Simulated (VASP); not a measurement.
# NaNiO2: cell size against the level of theory, part 4 of 7

Wanted: equilibrium cells of NaNiO2 at many levels, with their cost. The start is a computed cell from the Materials Project.

VASP 6.6.1, plane waves and PAW; the level of theory is named at each step.

So far. Step 4 (Magnetic order: antiferromagnetic, q = (1/2, 1/2, 1/2)): The energy lies +1.5 meV an atom from the first pattern. The run ends antiferromagnetic with a largest moment of 1.00 μB, and the mesh shows no gap.

**5. Magnetic order: antiferromagnetic, q = (1/2, 1/2, 0)**

Level of this step: LDA, DFT+U (Ni d 4 eV), spin-polarised from an antiferromagnetic start; plane waves and PAW (Na_pv, Ni, O) (VASP).

Next, a pattern with opposite moments, which needs a doubled cell; q is given in the reciprocal vectors of the primitive cell.

INCAR reads:

```
SYSTEM = NaNiO2
PREC = Accurate
ENCUT = 520
EDIFF = 1E-06
NELM = 100
ISMEAR = -1
SIGMA = 0.05
LREAL = .FALSE.
ALGO = Normal
GGA = CA
NBANDS = 41
ISPIN = 2
MAGMOM = 0 0 1 -1 0 0 0 0
LDAU = .TRUE.
LDAUTYPE = 2
LDAUL = -1 2 -1
LDAUU = 0 4 0
LDAUJ = 0 0 0
LDAUPRINT = 1
LASPH = .TRUE.
LMAXMIX = 4
LORBIT = 11
LWAVE = .FALSE.
LCHARG = .FALSE.
KPAR = 8
ISIF = 2
```

POSCAR reads:

```
NaNiO2
1.0
    2.9451838352      1.7004026800     10.3456967756
    0.0000000000      1.7004026800     10.3456967756
    0.0000000000     -1.7004026800      5.1728483878
Na Ni O
2 2 4
Direct
    0.0000000000      0.5000000000      0.5000000000
    0.5000000000      0.5000000000      0.5000000000
    0.0000000000      0.0000000000      0.0000000000
    0.5000000000      0.0000000000      0.0000000000
    0.0000000000      0.2689656700      0.2689656700
    0.5000000000      0.2689656700      0.2689656700
    0.0000000000      0.7310343300      0.7310343300
    0.5000000000      0.7310343300      0.7310343300
```

KPOINTS reads:

```
Automatic mesh
0
Gamma
9 9 9
0 0 0
```

Potentials, in the order of the species: Na_pv, Ni and O (PBE family, release 64).

Launch:

```
$ mpirun -np 8 vasp_std
```

Log:

```text
[... set-up lines as in an earlier step ...]
 entering main loop
       N       E                     dE             d eps       ncg     rms          rms(c)
DAV:   1     0.679407333445E+03    0.67941E+03   -0.27644E+04 34028   0.189E+03
DAV:   2     0.494968250637E+02   -0.62991E+03   -0.58561E+03 34606   0.496E+02
DAV:   3    -0.494378928080E+02   -0.98935E+02   -0.95655E+02 38640   0.197E+02
DAV:   4    -0.538727684059E+02   -0.44349E+01   -0.43997E+01 39264   0.435E+01
DAV:   5    -0.539611184717E+02   -0.88350E-01   -0.88299E-01 39853   0.613E+00    0.331E+01
DAV:   6    -0.543478105275E+02   -0.38669E+00   -0.71844E+01 47830   0.127E+02    0.452E+01
DAV:   7    -0.440663049942E+02    0.10282E+02   -0.28227E+01 43835   0.902E+01    0.991E+00
DAV:   8    -0.445672771630E+02   -0.50097E+00   -0.42321E+00 37474   0.123E+01    0.689E+00
DAV:   9    -0.445993912210E+02   -0.32114E-01   -0.16371E-01 54180   0.644E+00    0.229E+00
DAV:  10    -0.446179672958E+02   -0.18576E-01   -0.11377E-01 46556   0.253E+00    0.117E+00
DAV:  11    -0.446226673690E+02   -0.47001E-02   -0.23036E-02 39463   0.143E+00    0.712E-01
DAV:  12    -0.446236607630E+02   -0.99339E-03   -0.10685E-02 41087   0.112E+00    0.408E-01
DAV:  13    -0.446240306005E+02   -0.36984E-03   -0.29945E-03 45865   0.407E-01    0.183E-01
DAV:  14    -0.446241558357E+02   -0.12524E-03   -0.11268E-03 43706   0.302E-01    0.942E-02
DAV:  15    -0.446241750027E+02   -0.19167E-04   -0.29435E-04 44348   0.195E-01    0.474E-02
DAV:  16    -0.446241911139E+02   -0.16111E-04   -0.94932E-05 43154   0.128E-01    0.162E-02
DAV:  17    -0.446241914076E+02   -0.29373E-06   -0.99051E-06 41154   0.370E-02
   1 F= -.44624191E+02 E0= -.44606123E+02  d E =-.361373E-01  mag=    -0.0000
```

Elapsed: 10 min, on 8 MPI ranks of Intel Xeon 6975P-C (Granite Rapids), shared host; peak memory 9.2 GiB; 84 min of CPU time.

Parts of OUTCAR (step 5):

```text
   k-points           NKPTS =    205   k-points in BZ     NKDIM =    205   number of bands    NBANDS=     41

   ENCUT  =  520.0 eV  38.22 Ry    6.18 a.u.  20.25 19.49 10.12*2*pi/ulx,y,z

   NELECT =      58.0000    total number of electrons

atom =   3  type =  2  l = 2

 onsite density matrix

spin component  1

  0.9735  0.0000  0.0000 -0.0143  0.0000
  0.0000  0.8408 -0.0105 -0.0000 -0.0966
  0.0000 -0.0105  0.9757 -0.0000 -0.0047
 -0.0143 -0.0000 -0.0000  0.9565 -0.0000
  0.0000 -0.0966 -0.0047 -0.0000  0.9095

spin component  2

  0.7357 -0.0000  0.0000 -0.2993 -0.0000
 -0.0000  0.6152  0.0137  0.0000 -0.2851
  0.0000  0.0137  0.9735  0.0000  0.0120
 -0.2993  0.0000  0.0000  0.5900  0.0000
 -0.0000 -0.2851  0.0120  0.0000  0.7538

 occupancies and eigenvectors

  o =  0.3548  v =  0.0000  0.0000  0.0000  0.0000  0.0000  0.6179  0.0000 -0.0000  0.7863  0.0000      0.0000  0.0000  0.0000  0.0000  0.0000  0.0000  0.0000  0.0000  0.0000  0.0000
  o =  0.3906  v =  0.0000  0.0000  0.0000  0.0000  0.0000  0.0000  0.7858 -0.0312  0.0000  0.6177      0.0000  0.0000  0.0000  0.0000  0.0000  0.0000  0.0000  0.0000  0.0000  0.0000
  o =  0.7720  v = -0.0000 -0.8161 -0.0554 -0.0000 -0.5753  0.0000  0.0000  0.0000  0.0000  0.0000      0.0000  0.0000  0.0000  0.0000  0.0000  0.0000  0.0000  0.0000  0.0000  0.0000
  o =  0.9484  v =  0.4943  0.0000  0.0000  0.8693 -0.0000  0.0000  0.0000  0.0000  0.0000  0.0000      0.0000  0.0000  0.0000  0.0000  0.0000  0.0000  0.0000  0.0000  0.0000  0.0000
  o =  0.9709  v =  0.0000  0.0000  0.0000  0.0000  0.0000 -0.7863  0.0000 -0.0000  0.6179  0.0000      0.0000  0.0000  0.0000  0.0000  0.0000  0.0000  0.0000  0.0000  0.0000  0.0000
  o =  0.9738  v =  0.0000  0.0000  0.0000  0.0000  0.0000  0.0000  0.1763  0.9686  0.0000 -0.1754      0.0000  0.0000  0.0000  0.0000  0.0000  0.0000  0.0000  0.0000  0.0000  0.0000
  o =  0.9746  v = -0.0000  0.3086  0.8000  0.0000 -0.5146  0.0000  0.0000  0.0000  0.0000  0.0000      0.0000  0.0000  0.0000  0.0000  0.0000  0.0000  0.0000  0.0000  0.0000  0.0000
  o =  0.9781  v =  0.0000  0.0000  0.0000  0.0000  0.0000  0.0000 -0.5928  0.2467  0.0000  0.7666      0.0000  0.0000  0.0000  0.0000  0.0000  0.0000  0.0000  0.0000  0.0000  0.0000
  o =  0.9794  v = -0.0000  0.4887 -0.5975  0.0000 -0.6357  0.0000  0.0000  0.0000  0.0000  0.0000      0.0000  0.0000  0.0000  0.0000  0.0000  0.0000  0.0000  0.0000  0.0000  0.0000
  o =  0.9816  v =  0.8693  0.0000 -0.0000 -0.4943 -0.0000  0.0000  0.0000  0.0000  0.0000  0.0000      0.0000  0.0000  0.0000  0.0000  0.0000  0.0000  0.0000  0.0000  0.0000  0.0000

atom =   4  type =  2  l = 2

 onsite density matrix

spin component  1

  0.7357 -0.0000 -0.0000 -0.2993  0.0000
 -0.0000  0.6152  0.0137  0.0000 -0.2851
 -0.0000  0.0137  0.9735  0.0000  0.0120
 -0.2993  0.0000  0.0000  0.5900  0.0000
  0.0000 -0.2851  0.0120  0.0000  0.7538

spin component  2

 occupancies and eigenvectors

  o =  0.3548  v = -0.6179 -0.0000  0.0000 -0.7863 -0.0000  0.0000  0.0000  0.0000  0.0000  0.0000      0.0000  0.0000  0.0000  0.0000  0.0000  0.0000  0.0000  0.0000  0.0000  0.0000
  o =  0.3906  v = -0.0000  0.7858 -0.0312 -0.0000  0.6177  0.0000  0.0000  0.0000  0.0000  0.0000      0.0000  0.0000  0.0000  0.0000  0.0000  0.0000  0.0000  0.0000  0.0000  0.0000
  o =  0.7720  v =  0.0000  0.0000  0.0000  0.0000  0.0000  0.0000  0.8161  0.0554  0.0000  0.5753      0.0000  0.0000  0.0000  0.0000  0.0000  0.0000  0.0000  0.0000  0.0000  0.0000
  o =  0.9484  v =  0.0000  0.0000  0.0000  0.0000  0.0000  0.4943  0.0000 -0.0000  0.8693 -0.0000      0.0000  0.0000  0.0000  0.0000  0.0000  0.0000  0.0000  0.0000  0.0000  0.0000
  o =  0.9709  v =  0.7863 -0.0000 -0.0000 -0.6179  0.0000  0.0000  0.0000  0.0000  0.0000  0.0000      0.0000  0.0000  0.0000  0.0000  0.0000  0.0000  0.0000  0.0000  0.0000  0.0000
  o =  0.9738  v =  0.0000  0.1763  0.9686 -0.0000 -0.1754  0.0000  0.0000  0.0000  0.0000  0.0000      0.0000  0.0000  0.0000  0.0000  0.0000  0.0000  0.0000  0.0000  0.0000  0.0000
  o =  0.9746  v =  0.0000  0.0000  0.0000  0.0000  0.0000  0.0000 -0.3086 -0.8000 -0.0000  0.5146      0.0000  0.0000  0.0000  0.0000  0.0000  0.0000  0.0000  0.0000  0.0000  0.0000
  o =  0.9781  v =  0.0000  0.5928 -0.2467 -0.0000 -0.7666  0.0000  0.0000  0.0000  0.0000  0.0000      0.0000  0.0000  0.0000  0.0000  0.0000  0.0000  0.0000  0.0000  0.0000  0.0000
  o =  0.9794  v =  0.0000  0.0000  0.0000  0.0000  0.0000 -0.0000  0.4887 -0.5975  0.0000 -0.6357      0.0000  0.0000  0.0000  0.0000  0.0000  0.0000  0.0000  0.0000  0.0000  0.0000
  o =  0.9816  v =  0.0000  0.0000  0.0000  0.0000  0.0000  0.8693  0.0000 -0.0000 -0.4943 -0.0000      0.0000  0.0000  0.0000  0.0000  0.0000  0.0000  0.0000  0.0000  0.0000  0.0000

 E-fermi :   4.3033

 spin component 1
 k-point     1 :       0.0000    0.0000    0.0000
  band No.  band energies     occupation
    ...
     24       2.1532      1.00000
     25       2.4025      1.00000
     26       2.6262      1.00000
     27       2.7422      1.00000
     28       2.7644      1.00000
     29       4.6268      0.00155
     30       4.6775      0.00056
     31       6.1732      0.00000
     32       6.6332      0.00000
     33       8.3188      0.00000
    ...

 k-point     2 :       0.1111    0.0000    0.0000
  band No.  band energies     occupation
    ...
     24       2.1065      1.00000
     25       2.3346      1.00000
     26       2.7243      1.00000
     27       2.7282      1.00000
     28       2.7980      1.00000
     29       4.4340      0.06818
     30       4.5959      0.00286
     31       6.1377      0.00000
     32       6.4620      0.00000
     33       8.7384      0.00000
    ...

  Total       -3.3715681     -6.6109879     -3.4211171      0.0000000      1.5900803      0.0000000
  in kB      -69.5068042   -136.2892970    -70.5282852      0.0000000     32.7804153      0.0000000
  external PRESSURE =     -92.1081288 kB  Pullay stress =       0.0000000 kB

 POSITION                                       TOTAL-FORCE (eV/Angst)
 -----------------------------------------------------------------------------------
      0.00000      0.00000      7.75927        -0.000000     -0.000000     -0.000000
      1.47259      0.85020     12.93212        -0.000000     -0.000000     -0.000000
      0.00000      0.00000      0.00000        -0.000000     -0.000000     -0.000000
      1.47259      0.85020      5.17285        -0.000000     -0.000000     -0.000000
      0.00000      0.00000      4.17396        -0.000000     -0.365810      0.401648
      1.47259      0.85020      9.34680        -0.000000     -0.365810      0.401648
      0.00000      0.00000     11.34459        -0.000000      0.365810     -0.401648
      1.47259      0.85020     16.51744         0.000000      0.365810     -0.401648
 -----------------------------------------------------------------------------------
    total drift:                                0.000000     -0.000000      0.000000

  FREE ENERGIE OF THE ION-ELECTRON SYSTEM (eV)
  ---------------------------------------------------
  free  energy   TOTEN  =       -44.6241914076 eV

  energy  without entropy=      -44.5880541397  energy(sigma->0) =      -44.60612277

 magnetization (x)
# of ion       s       p       d       tot
------------------------------------------
    1        0.005   0.002   0.000   0.007
    2       -0.005  -0.002   0.000  -0.007
    3        0.002   0.002   0.988   0.991
    4       -0.002  -0.002  -0.988  -0.991
    5       -0.006  -0.051   0.000  -0.057
    6        0.006   0.051   0.000   0.057
    7       -0.006  -0.051   0.000  -0.057
    8        0.006   0.051   0.000   0.057
--------------------------------------------------
tot          0.000   0.000   0.000   0.000

[... 1 part as in an earlier step ...]

[... 14 further parts left out ...]
```

This step gave:

```
SCF cycles              : 17
irreducible k-points    : 205
symmetry operations     : 4
free energy (TOTEN)     : -44.62 eV
energy at zero smearing : -44.61 eV
Fermi energy            : 4.303 eV
pressure                : -9.211 GPa
```

Spin moment in the PAW sphere by atom:

```
atom  spin moment in the PAW sphere (μB)
 Na1                               0.007
 Na2                              -0.007
 Ni3                               0.991
 Ni4                              -0.991
  O5                              -0.057
  O6                               0.057
  O7                              -0.057
  O8                               0.057
```

Force by atom:

```
atom  x (eV/Å)  y (eV/Å)  z (eV/Å)   size
 Na1     0.000     0.000     0.000  0.000
 Na2     0.000     0.000     0.000  0.000
 Ni3     0.000     0.000     0.000  0.000
 Ni4     0.000     0.000     0.000  0.000
  O5     0.000    -0.366     0.402  0.543
  O6     0.000    -0.366     0.402  0.543
  O7     0.000     0.366    -0.402  0.543
  O8     0.000     0.366    -0.402  0.543
```

The energy lies +7.5 meV an atom from the first pattern. The run ends antiferromagnetic with a largest moment of 0.99 μB, and the mesh shows no gap.

**6. The orders side by side**

This step: collinear orders at LDA, DFT+U (Ni d 4 eV); plane waves and PAW (VASP 6.6.1).

This step runs nothing: it gathers the runs above.

Patterns, by row:

```
                                 start  atoms  energy less that of the first (meV/atom)  largest site moment (μB)          end state
                         ferromagnetic      4                                         0                      1.01      ferromagnetic
    antiferromagnetic, q = (0, 0, 1/2)      8                                       7.8                      0.98  antiferromagnetic
antiferromagnetic, q = (1/2, 1/2, 1/2)      8                                       1.5                         1  antiferromagnetic
  antiferromagnetic, q = (1/2, 1/2, 0)      8                                       7.5                      0.99  antiferromagnetic
```

The session goes on in the lowest magnetic state found: ferromagnetic. The next one lies 1.5 meV an atom higher. Differences this small don't decide the order on unrelaxed cells. The search used LDA + U; the runs below name their own level.

[end of part 4 of 7]

[Lines on the potential files, build, host, timing and source positions are cut from VASP's logs without a mark.]

[Logs are printed without paths, hosts, clocks, repeated set-up lines and the standing remarks that a program may print on its own settings, such as how far it seeks lower states.]

[Hosts, paths, dates, database ids (printed as entryN), source tags and the programs' standing remarks are cut or masked in the printed files.]

[A measured line is paired with the nearest computed mode of its activity, which favours agreement.]

[In band tables of VASP the shares of atoms and orbitals are scaled to a sum of 1 inside the atoms' spheres.]
